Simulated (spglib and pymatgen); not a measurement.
Simulated powder pattern, Cu Kα1, λ = 1.54056 Å (kinematic, ideal powder, no thermal factors, no anomalous dispersion; the 14 strongest lines at most, above 1 %, up to 2θ = 90°):

| 2θ (°) | I/Imax (%) |
|---|---|
| 22.40 | 15 |
| 26.52 | 21 |
| 30.80 | 90 |
| 31.52 | 82 |
| 32.26 | 100 |
| 40.49 | 27 |
| 45.73 | 25 |
| 48.53 | 12 |
| 49.57 | 24 |
| 54.61 | 12 |
| 56.60 | 12 |
| 59.03 | 16 |
| 60.99 | 14 |
| 64.43 | 21 |

Question: To which candidate does the pattern belong?
(A) LaMg4Cu, P-62m (No. 189), a = b = 10.3685 Å, c = 4.4779 Å, α = β = 90.00°, γ = 120.00°
(B) La3Cu3Sb4, I-43d (No. 220), a = b = c = 9.8909 Å, α = β = γ = 90.00°
(C) La3Cu3Bi4, I-43d (No. 220), a = b = c = 10.0827 Å, α = β = γ = 90.00°
(D) La5CuBi3, P6₃/mcm (No. 193), a = b = 9.8239 Å, c = 6.7167 Å, α = β = 90.00°, γ = 120.00°

Answer: D, La5CuBi3, P6₃/mcm (No. 193), a = b = 9.8239 Å, c = 6.7167 Å, α = β = 90.00°, γ = 120.00°

Other candidates: La3Cu3Bi4, DFT-relaxed, Materials Project mp-1105893; LaMg4Cu, DFT-relaxed, Materials Project mp-567932; La3Cu3Sb4, DFT-relaxed, Materials Project mp-1105594.

The structure is the DFT-relaxed one (GGA, GGA+U or r2SCAN) of Materials Project entry mp-1189076. Worked out with spglib and pymatgen to 0.01 Å.
